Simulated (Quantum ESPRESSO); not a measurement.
# Quantum ESPRESSO run on Al₂Au (Fm-3m, 3 atoms in the cell): self-consistent single point

Computed with PBE, PseudoDojo standard norm-conserving (PBE) pseudopotentials (plane waves; Quantum ESPRESSO).

Input as run:

```fortran
&control
 calculation = 'scf',
 prefix = 'scf',
 outdir = './out',
 pseudo_dir = './',
 tprnfor = .true.,
 tstress = .true.,
/
&system
 ibrav = 0,
 celldm(1) = 8.132791729,
 nat = 3,
 ntyp = 2,
 ecutwfc = 80,
 occupations = 'smearing',
 smearing = 'fermi-dirac',
 degauss = 0.0073499,
/
&electrons
 conv_thr = 1e-10,
 mixing_beta = 0.5,
/
ATOMIC_SPECIES
Al    26.9815  Al.upf
Au   196.9666  Au.upf
ATOMIC_POSITIONS crystal
Al    0.250000000    0.250000000    0.250000000
Al    0.750000000    0.750000000    0.750000000
Au    0.000000000    0.000000000    0.000000000
K_POINTS automatic
9 9 9  0 0 0
CELL_PARAMETERS alat
   0.000000000     0.707106781     0.707106781
   0.707106781     0.000000000     0.707106781
   0.707106781     0.707106781     0.000000000
```

Output (repeated stretches shortened):

```
     Message from routine setup:
     using ibrav=0 with symmetry is DISCOURAGED, use correct ibrav instead
     G-vector sticks info
     --------------------
     sticks:   dense  smooth     PW     G-vecs:    dense   smooth      PW
     Sum        1459    1459    421                36685    36685    5769

     bravais-lattice index     =            0
     lattice parameter (alat)  =       8.1328  a.u.
     unit-cell volume          =     380.3680 (a.u.)^3
     number of atoms/cell      =            3
     number of atomic types    =            2
     number of electrons       =        25.00
     number of Kohn-Sham states=           17
     kinetic-energy cutoff     =      80.0000  Ry
     charge density cutoff     =     320.0000  Ry
     scf convergence threshold =      1.0E-10
     mixing beta               =       0.5000
     number of iterations used =            8  plain     mixing
     Exchange-correlation= PBE
                           (   1   4   3   4   0   0   0)

     crystal axes: (cart. coord. in units of alat)
               a(1) = (   0.000000   0.707107   0.707107 )
               a(2) = (   0.707107   0.000000   0.707107 )
               a(3) = (   0.707107   0.707107   0.000000 )

     reciprocal axes: (cart. coord. in units 2 pi/alat)
               b(1) = ( -0.707107  0.707107  0.707107 )
               b(2) = (  0.707107 -0.707107  0.707107 )
               b(3) = (  0.707107  0.707107 -0.707107 )

     ./Al.upf
     Pseudo is Norm-conserving + core correction, Zval =  3.0
     Using radial grid of 1876 points,  6 beta functions with:

     ./Au.upf
     Pseudo is Norm-conserving + core correction, Zval = 19.0
     Using radial grid of 1356 points,  7 beta functions with:

     atomic species   valence    mass     pseudopotential
     Al                3.00    26.98150     Al( 1.00)
     Au               19.00   196.96660     Au( 1.00)

     48 Sym. Ops., with inversion, found

   Cartesian axes

     site n.     atom                  positions (alat units)
         1        Al     tau(   1) = (   0.3535534   0.3535534   0.3535534  )
         2        Al     tau(   2) = (   1.0606602   1.0606602   1.0606602  )
         3        Au     tau(   3) = (   0.0000000   0.0000000   0.0000000  )

     number of k points=    35  Fermi-Dirac smearing, width (Ry)=  0.0073
                       cart. coord. in units 2pi/alat
        k(    1) = (   0.0000000   0.0000000   0.0000000), wk =   0.0027435
        k(    2) = (   0.0785674   0.0785674  -0.0785674), wk =   0.0219479
        k(    3) = (   0.1571348   0.1571348  -0.1571348), wk =   0.0219479
   [... 32 lines left out ...]

     Dense  grid:    36685 G-vectors     FFT dimensions: (  48,  48,  48)

     Initial potential from superposition of free atoms

     starting charge      24.9950, renormalised to      25.0000

     Self-consistent Calculation

     iteration #  1     ecut=    80.00 Ry     beta= 0.50
     Davidson diagonalization with overlap
     ethr =  1.00E-02,  avg # of iterations =  4.1

     total energy              =    -305.62314835 Ry
     estimated scf accuracy    <       0.36167521 Ry

     iteration #  2     ecut=    80.00 Ry     beta= 0.50
     Davidson diagonalization with overlap
     ethr =  1.45E-03,  avg # of iterations =  2.1

     total energy              =    -305.73771113 Ry
     estimated scf accuracy    <       0.17481865 Ry

     iteration #  3     ecut=    80.00 Ry     beta= 0.50
     Davidson diagonalization with overlap
     ethr =  6.99E-04,  avg # of iterations =  2.3

     total energy              =    -305.76569222 Ry
     estimated scf accuracy    <       0.00503934 Ry

   [... 6 blocks of this kind left out ...]

     iteration # 10     ecut=    80.00 Ry     beta= 0.50
     Davidson diagonalization with overlap
     ethr =  1.87E-10,  avg # of iterations =  2.0

     total energy              =    -305.76654532 Ry
     estimated scf accuracy    <       0.00000002 Ry

     iteration # 11     ecut=    80.00 Ry     beta= 0.50
     Davidson diagonalization with overlap
     ethr =  6.94E-11,  avg # of iterations =  2.0

     End of self-consistent calculation

          k = 0.0000 0.0000 0.0000 (  4645 PWs)   bands (ev):

   -96.5206 -47.8205 -47.8205 -47.8205   0.3976   4.2881   4.2881   4.2881
     5.2052   5.2052  12.5918  13.5893  13.5893  13.5893  14.3707  14.3707
    14.3707

          k = 0.0786 0.0786-0.0786 (  4603 PWs)   bands (ev):

   -96.5206 -47.8206 -47.8205 -47.8205   0.5541   4.2347   4.3265   4.3265
     5.1975   5.1975  11.4460  12.8721  12.9700  12.9700  15.0074  15.0074
    15.5603

   [... 33 blocks of this kind left out ...]

     the Fermi energy is    10.6701 ev

!    total energy              =    -305.76654533 Ry
     estimated scf accuracy    <          2.6E-11 Ry
     smearing contrib. (-TS)   =      -0.00248779 Ry
     internal energy E=F+TS    =    -305.76405754 Ry

     The total energy is F=E-TS. E is the sum of the following terms:
     one-electron contribution =    -174.68438022 Ry
     hartree contribution      =      93.96402677 Ry
     xc contribution           =     -56.35974254 Ry
     ewald contribution        =    -168.68396154 Ry

     convergence has been achieved in  11 iterations

     Forces acting on atoms (cartesian axes, Ry/au):

     atom    1 type  1   force =     0.00000000   -0.00000000   -0.00000000
   [... zero for the other atoms too ...]

     Total force =     0.000000     Total SCF correction =     0.000000

          total   stress  (Ry/bohr**3)                   (kbar)     P=      -14.57
  -0.00009907   0.00000000   0.00000000          -14.57        0.00        0.00
   0.00000000  -0.00009907   0.00000000            0.00      -14.57        0.00
   0.00000000   0.00000000  -0.00009907            0.00        0.00      -14.57

   JOB DONE.
```

The run converged in 11 iterations.

The starting cell comes from a database of computed structures (which also holds hypothetical and non-ambient phases and stackings), without a prior relaxation at this level. Its lattice was rescaled by a random factor within 2.5 % of one.

Cost on one core of a shared machine: roughly 50 s.
